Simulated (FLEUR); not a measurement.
Worked example: self-consistent single point of TaW3 (Fm-3m, 4 atoms in the cell) in FLEUR

Method of the run: LDA (Perdew-Zunger), all-electron FLAPW (FLEUR), scalar-relativistic valence in FLEUR.

Input as run:

Input of the input generator:

```
scf TaW3
&input film=f /
0.0000000000 3.1989000000 3.1989000000
3.1989000000 -0.0000000000 3.1989000000
3.1989000000 3.1989000000 0.0000000000
1.8897261246
1.0 1.0 1.0

4
73 0.0000000000 0.0000000000 0.0000000000
74 0.2500000000 0.2500000000 0.2500000000
74 0.7500000000 0.7500000000 0.7500000000
74 0.5000000000 0.5000000000 0.5000000000

&comp jspins=1 /
&exco xctyp='pz' /
&kpt div1=6 div2=6 div3=6 gamma=t /
&end /
```

```xml
<?xml version="1.0" encoding="UTF-8" standalone="no"?>
<fleurInput fleurInputVersion="0.39">
   <comment>
      scf TaW3                                                                                            
   </comment>
   <calculationSetup>
      <cutoffs Kmax="4.1" Gmax="14.3" GmaxXC="14.3" numbands="0"/>
      <scfLoop itmax="60" minDistance="0.00001" maxIterBroyd="15" imix="Anderson" alpha="0.05" precondParam="0.0" spinf="2.0"/>
      <coreElectrons ctail="T" frcor="F" kcrel="0" coretail_lmax="0"/>
      <xcFunctional name="pz" relativisticCorrections="F"/>
      <magnetism jspins="1"/>
      <soc l_soc="F" theta="0.0" phi="0.0" spav="F"/>
      <expertModes spex="0" secvar="F"/>
      <geometryOptimization l_f="T" forcealpha="1.0" forcemix="BFGS" epsdisp="0.00001" epsforce="0.00001"/>
      <ldaU l_linMix="F" mixParam="0.05" spinf="1.0"/>
   </calculationSetup>
   <cell>
      <bzIntegration valenceElectrons="69.0" mode="hist" fermiSmearingEnergy="0.00367493">
         <kPointListSelection listName="default-1"/>
         <!-- k-points included here -->
         <xi:include xmlns:xi="http://www.w3.org/2001/XInclude" href="kpts.xml"> </xi:include>
      </bzIntegration>
      <!-- symmetry operations included here -->
      <xi:include xmlns:xi="http://www.w3.org/2001/XInclude" href="sym.xml"> </xi:include>
      <bulkLattice scale="1.0">
         <bravaisMatrix>
            <row-1>    0.0000000000000000     6.0450448999829396     6.0450448999829396</row-1>
            <row-2>    6.0450448999829396     0.0000000000000000     6.0450448999829396</row-2>
            <row-3>    6.0450448999829396     6.0450448999829396     0.0000000000000000</row-3>
         </bravaisMatrix>
      </bulkLattice>
   </cell>
   <atomSpecies>
      <species name="Tantalum (Ta)" element="Ta" atomicNumber="73">
         <mtSphere radius="2.44" gridPoints="843" logIncrement="0.016"/>
         <atomicCutoffs lmax="10" lnonsphr="8"/>
         <electronConfig flipSpins="F">
            <coreConfig>(1s1/2) (2s1/2) (2p1/2) (2p3/2) (3s1/2) (3p1/2) (3p3/2) (4s1/2) (3d3/2) (3d5/2) (4p1/2) (4p3/2) (4d3/2) (4d5/2)</coreConfig>
            <valenceConfig>(5s1/2) (5p1/2) (5p3/2) (6s1/2) (4f5/2) (4f7/2) (5d3/2) (5d5/2)</valenceConfig>
            <stateOccupation state="(5d3/2)" spinUp="0.6" spinDown="0.6"/>
            <stateOccupation state="(5d5/2)" spinUp="0.9" spinDown="0.9"/>
         </electronConfig>
         <energyParameters s="6" p="6" d="5" f="5"/>
         <lo type="SCLO" l="0" n="5" eDeriv="0"/>
         <lo type="SCLO" l="1" n="5" eDeriv="0"/>
         <lo type="SCLO" l="3" n="4" eDeriv="0"/>
      </species>
      <species name="Tungsten (W)" element="W" atomicNumber="74">
         <mtSphere radius="2.44" gridPoints="843" logIncrement="0.016"/>
         <atomicCutoffs lmax="10" lnonsphr="8"/>
         <electronConfig flipSpins="F">
            <coreConfig>(1s1/2) (2s1/2) (2p1/2) (2p3/2) (3s1/2) (3p1/2) (3p3/2) (4s1/2) (3d3/2) (3d5/2) (4p1/2) (4p3/2) (4d3/2) (4d5/2) (4f5/2) (4f7/2)</coreConfig>
            <valenceConfig>(5s1/2) (5p1/2) (5p3/2) (6s1/2) (5d3/2) (5d5/2)</valenceConfig>
            <stateOccupation state="(5d3/2)" spinUp="0.8" spinDown="0.8"/>
            <stateOccupation state="(5d5/2)" spinUp="1.2" spinDown="1.2"/>
         </electronConfig>
         <energyParameters s="6" p="6" d="5" f="5"/>
         <lo type="SCLO" l="0" n="5" eDeriv="0"/>
         <lo type="SCLO" l="1" n="5" eDeriv="0"/>
      </species>
   </atomSpecies>
   <atomGroups>
      <atomGroup species="Tantalum (Ta)">
         <relPos label="                   1">.0000000000 .0000000000 .0000000000</relPos>
         <force calculate="T" relaxXYZ="TTT"/>
      </atomGroup>
      <atomGroup species="Tungsten (W)">
         <relPos label="                   2">1.000/4.000 1.000/4.000 1.000/4.000</relPos>
         <relPos label="                   3">-1.000/4.000 -1.000/4.000 -1.000/4.000</relPos>
         <force calculate="T" relaxXYZ="TTT"/>
      </atomGroup>
      <atomGroup species="Tungsten (W)">
         <relPos label="                   4">1.000/2.000 1.000/2.000 1.000/2.000</relPos>
         <force calculate="T" relaxXYZ="TTT"/>
      </atomGroup>
   </atomGroups>
   <output dos="F" band="F" slice="F">
      <checks vchk="F" cdinf="F"/>
      <bandDOS minEnergy="-.5*Htr" maxEnergy="0.5*Htr" sigma="0.015" storeEVData="T"/>
      <vacuumDOS vacdos="F" integ="F" star="F" nstars="0" locx1="0.0" locy1="0.0" locx2="0.0" locy2="0.0" nstm="0" tworkf="0.0"/>
      <unfoldingBand unfoldBand="F" supercellX="1" supercellY="1" supercellZ="1"/>
      <plotting iplot="0" polar="F">
         <plot TwoD="T" vec1="  1.0  0.0  0.0" vec2="  0.0  1.0  0.0" vec3="  0.0  0.0  1.0" zero="  0.0  0.0  0.0" file="plot"/>
      </plotting>
      <chargeDensitySlicing numkpt="0" minEigenval="0.0" maxEigenval="0.0" nnne="0" pallst="F"/>
      <specialOutput eonly="F"/>
      <magneticCircularDichroism mcd="F" energyLo="-10.0" energyUp="0.0"/>
   </output>
  <!-- We include the file relax.xml here to enable relaxations (see documentation) -->
  <xi:include xmlns:xi="http://www.w3.org/2001/XInclude" href="relax.xml"> <xi:fallback/> </xi:include>
</fleurInput>
```

Output, abridged:

```
      Welcome to FLEUR        (www.flapw.de)
      MaX-Release 8.1          (www.max-centre.eu)

 ========== k-point set info ==========
 Selected k-point list: default-1
 k-point list type: mesh
 6 x 6 x 6
 Number of k points: 16

 ------------Calculation Setup---------------------------
           1           2           4           8          16
 Number of basis functions:          615
 Iteration:     1   Distance:      13.38268142 me/bohr^3
 Iteration:     2   Distance:      12.21379705 me/bohr^3
 Iteration:     3   Distance:       6.41961199 me/bohr^3
 Iteration:     4   Distance:       2.85650666 me/bohr^3
 Iteration:     5   Distance:       2.89463360 me/bohr^3
 Iteration:     6   Distance:       1.49001153 me/bohr^3
   [... 9 lines left out ...]
 Iteration:    16   Distance:       0.00023640 me/bohr^3
 Iteration:    17   Distance:       0.00013355 me/bohr^3
 Iteration:    18   Distance:       0.00007673 me/bohr^3
 Iteration:    19   Distance:       0.00001288 me/bohr^3
 Iteration:    20   Distance:       0.00000820 me/bohr^3

 Run finished successfully
 Stop message:
   Structural relaxation: Done

[file out, last iteration]
             iter=     21
          p o t e n t i a l   g e n e r a t o r
[...]
          integral of pseudo charge density inside the slab=        0.000000   0.000000
     coulomb potential in the interstitial region:
          density-coulomb potential integrals
          total density-coulomb potenti  -109625.7880821494
          density-effective potential integrals for spin  1
          total density-effective poten   -1.1129318572E+05
          charge density-energy density integrals
          total charge density-energy d   -1.2561472523E+03
 Updated energy parameters for spin:           1
  Atom    1 6s branch from -1.84 to  2.48 htr. ; e_l =  0.3801
  Atom    1 6p branch from -0.54 to  3.45 htr. ; e_l =  0.5130
  Atom    1 5d branch from -7.32 to  1.16 htr. ; e_l =  0.5410
  Atom    1 5f branch from -0.10 to  3.08 htr. ; e_l =  0.7715
  Atom    1 5s branch from-18.97 to -1.84 htr. ; e_l(l -1.8728
  Atom    1 5p branch from-13.86 to -0.54 htr. ; e_l(l -0.6662
  Atom    1 4f branch from -9.99 to -0.10 htr. ; e_l(l -0.0954
  Atom    2 6s branch from -2.08 to  2.34 htr. ; e_l =  0.3732
  Atom    2 6p branch from -0.70 to  3.31 htr. ; e_l =  0.5108
  Atom    2 5d branch from -7.93 to  1.06 htr. ; e_l =  0.5273
  Atom    2 5f branch from -0.42 to  3.00 htr. ; e_l =  0.7761
  Atom    2 5s branch from-20.05 to -2.08 htr. ; e_l(l -2.1034
  Atom    2 5p branch from-14.70 to -0.70 htr. ; e_l(l -0.8139
  Atom    3 6s branch from -2.09 to  2.33 htr. ; e_l =  0.3738
  Atom    3 6p branch from -0.71 to  3.31 htr. ; e_l =  0.5116
  Atom    3 5d branch from -7.94 to  1.05 htr. ; e_l =  0.5266
  Atom    3 5f branch from -0.43 to  3.00 htr. ; e_l =  0.7772
  Atom    3 5s branch from-20.06 to -2.09 htr. ; e_l(l -2.1100
  Atom    3 5p branch from-14.71 to -0.71 htr. ; e_l(l -0.8198
[...]
 fermi energy and band-weighting factors:
at   0.00000   0.00000   0.00000   k-weight:    0.004630
   53 eigenvalues :
   -2.110939   -2.102854   -2.102744   -1.872625   -0.801712   -0.801712   -0.801712   -0.791933
   -0.791933   -0.791933   -0.779424   -0.779424   -0.779424   -0.642621   -0.642621   -0.642621
   -0.102218   -0.102218   -0.102218   -0.101624   -0.101624   -0.101624   -0.101209    0.270217
    0.410696    0.410696    0.513024    0.513024    0.513024    0.515512    0.515512    0.515512
    0.579539    0.579539    0.579539    0.695998    0.695998    0.727928    0.727928    0.763550
    0.763550    0.811633    0.811633    0.811633    0.840524    0.860594    0.915564    0.915564
    0.915564    1.061661    1.061661    1.061661    1.075240
   [... 2 blocks of this kind left out ...]

[...]
FERMIE:
          first approx. to ef    (T=0)  :   0.599245 htr   (energy of the highest occ. eigenvalue)
          number of occ. states  (T=0)  :        552
          first approx. to seigv (T=0)  : -24.541398 htr
          sum of weights of occ. states :  34.527778
          sum of semicore charge        :   0.000000 e
FERHIS:  Fermi-Energy by histogram:
          bandgap                     :   0.000861 htr
          charge neutrality (T=0)     :   0.055556    (zero if the highest occ. eigenvalue is "entirely" occupied)
     EF_NEWTON:  Adjust Fermi-Energy by Newton-Method.
               Number of iterations needed  :   4
               The error in the weight is   : -0.11102E-14
               The error in ef is           :  0.36706E-16 htr
     -->  new fermi energy            :   0.598734 htr
          valence charge              :  69.000000 e
          actual charge blw ef-8kt    :  67.675926 e
          actual charge blw ef+8kt    :  69.000000 e
          number of occ. states       :       562
          sum of the valence weights  :   34.500000
          entropy         :   0.693796 *kb htr/K =   0.00000 htr/K
          sum of val. single particle energies:       -24.5736092653 htr
 Direct bandgap for spin            1 :    7.3404380986079598E-003  Htr
 at k-point           11  with k-vector    0.0000000000000000       0.33333333333333331       0.50000000000000000
          valence density: spin= 1
[...]
     l-like charge
     atom     s        p        d        f        total
 -->  1    2.32647  6.15000  2.29071 14.01920   24.79477
 -->  2    2.37920  6.21976  3.22173  0.03850   11.86696
 -->  3    2.38050  6.24306  3.14737  0.04241   11.82157
          total charge for spin  1=   69.000000
          interst. charge =       8.649757
          mt charge=             24.794766   11.866955   11.821567
          total charge  =   69.000000
          z= 73.     r(1)=  0.344013E-05     dx= 0.016000     m.t.index= 843
               n    l     j    energy       weight
               1.   0.   0.5-2469.5805      2.0000
               2.   0.   0.5 -423.3992      2.0000
               2.   1.   0.5 -404.7105      2.0000
   [... 11 lines left out ...]
          atom type    1  (spin 1)
          kinetic energy=  0.169365305900E+05     sum of the eigenvalues= -0.952959959471E+04
          0.00000305  electrons lost from core.
   [... 2 blocks of this kind left out ...]

          total charge for spin  1=  295.000000
          interst. charge =       8.674655
          mt charge=             70.795145   71.858435   71.813328
          total charge  =  295.000000
          zc=   295.000000     qfix=    1.000000
     t o t a l  e n e r g y
          sum of eigenvalues =            -39161.8826248383
          density-coulomb potential int  -109625.7880821494
          density-effective potential i  -111293.1857178243
          charge density-ex.-corr.energ    -1256.1472523079
          el.-nucl. inter. diff. m.t.      19458.7853230537
          Madelung term for atom type:       -50.7677618532
          el.-nucl. inter. diff. m.t.      40324.6139886081
          Madelung term for atom type:      -102.1132643135
          el.-nucl. inter. diff. m.t.      20161.3243245190
          Madelung term for atom type:       -51.8011992078
 ---->    total energy=                   -64087.1440619519 htr
 ---->    (input%tkb*entropy) TS=              0.0025496532 htr
 ---->    free energy=                    -64087.1466116051 htr
      extrapolation for T->0
 ---->    total electron energy=          -64087.1453367785 htr
 ***** TOTAL FORCES ON ATOMS *****
 TOTAL FORCE FOR ATOM TYPE=  1  X=  0.000   Y=  0.000   Z=  0.000
                       FX_TOT= 0.000000 FY_TOT= 0.000000 FZ_TOT= 0.000000
 TOTAL FORCE FOR ATOM TYPE=  2  X=  3.023   Y=  3.023   Z=  3.023
                       FX_TOT= 0.000000 FY_TOT= 0.000000 FZ_TOT= 0.000000
 TOTAL FORCE FOR ATOM TYPE=  3  X=  6.045   Y=  6.045   Z=  6.045
                       FX_TOT= 0.000000 FY_TOT= 0.000000 FZ_TOT= 0.000000
 Structural relaxation: Done
```

The run converged in 20 iterations. FLEUR gives forces in its relaxation mode, with a further iteration, so its stop message speaks of a relaxation.

The starting cell comes from a database of computed structures (which also holds hypothetical and non-ambient phases and stackings), without a prior relaxation at this level. Spin-orbit coupling is off. Spin polarisation is off. Values depend on the basis (sphere radii, cutoffs, local orbitals), which need not be converged. The log's line on a gap gives a spacing of levels on this mesh, which the program prints for metals too.

Cost on one core of a shared machine: roughly 2 min.
